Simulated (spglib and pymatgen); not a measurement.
Ba₃BiIr₂O₉ structure problem

```cif
data_Ba12Bi4Ir8O36
_chemical_formula_sum 'Ba12 Bi4 Ir8 O36'
_space_group_name_H-M_alt 'C2/c'
_space_group_IT_number 15
_space_group_name_Hall '-C 2yc'
_cell_length_a 6.02985
_cell_length_b 10.36781
_cell_length_c 14.97971
_cell_angle_alpha 90.000
_cell_angle_beta 92.020
_cell_angle_gamma 90.000
loop_
_atom_site_label
_atom_site_type_symbol
_atom_site_symmetry_multiplicity
_atom_site_Wyckoff_symbol
_atom_site_fract_x
_atom_site_fract_y
_atom_site_fract_z
_atom_site_occupancy
Ba1 Ba 4 e 0.00000 0.00700 0.25000 1
Ba2 Ba 8 f 0.00760 0.66730 0.09470 1
Bi1 Bi 4 a 0.00000 0.00000 0.00000 1
Ir1 Ir 8 f 0.01590 0.33670 0.16570 1
O1 O 4 e 0.00000 0.49530 0.25000 1
O2 O 8 f 0.03570 0.17640 0.09250 1
O3 O 8 f 0.23410 0.26120 0.26090 1
O4 O 8 f 0.27160 0.41050 0.10190 1
O5 O 8 f 0.30870 0.09030 0.57270 1
```

Task: Compute the powder pattern for Cu Kα radiation (λ = 1.54184 Å).

Result: Simulated powder pattern, Cu Kα, λ = 1.54184 Å (kinematic, ideal powder, no thermal factors, no anomalous dispersion; the 30 strongest lines at most, above 1 %, up to 2θ = 90°):

```csv
2θ (°),I/Imax (%),hkl
17.86,11,(-1 1 1)
18.11,12,(021)
18.20,14,(111)
21.07,7.3,(112)
24.76,5.7,(023)
25.08,9.1,(113)
28.95,35,(-1 1 4)
29.44,31,(024)
29.65,51,(200)
29.80,100,(130)
29.82,27,(114)
34.08,7.6,(-1 1 5)
34.60,8.4,(025)
35.02,6.9,(115)
39.16,5.9,(043)
39.51,6.0,(223)
41.63,17,(-2 2 4)
42.42,17,(044)
42.90,15,(224)
45.35,5.8,(-1 1 7)
45.45,7.4,(-2 2 5)
45.90,8.2,(027)
46.38,8.2,(117)
51.64,7.9,(-3 1 4)
52.07,7.7,(-2 4 4)
52.71,20,(330)
52.99,10,(060)
56.50,6.9,(227)
61.56,7.9,(400)
61.90,17,(260)
```

The structure is the DFT-relaxed one (GGA, GGA+U or r2SCAN) of Materials Project entry mp-1194190. (spglib and pymatgen; tolerance 0.01 Å.)
